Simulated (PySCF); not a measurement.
Computed IR spectrum (relative IR intensity) of a molecule C₃H₃BrF₂. Geometry optimised at B3LYP-D3(BJ)/def2-SVP. The values are those of a single conformer. All values below come from B3LYP-D3(BJ)/def2-SVP run with PySCF 2.14.0. Frequencies are harmonic and unscaled.

Lines under 2 % of the strongest are left out, and lines within 2 cm⁻¹ are merged.

```csv
ν (cm⁻¹),relative intensity
486,6.1
626,4.7
925,14
1038,30
1216,100
1303,34
1405,4.2
1445,4.2
3032,7.5
3099,3.0
```

### Question
Pick the molecule that these values belong to.
(A) FC1(F)C[C@@H]1Br
(B) F[C@@H]1[C@H](F)[C@H]1Br
(C) FC(F)/C=C\Br
(D) C/C(F)=C(\F)Br

### Answer
D, C/C(F)=C(\F)Br
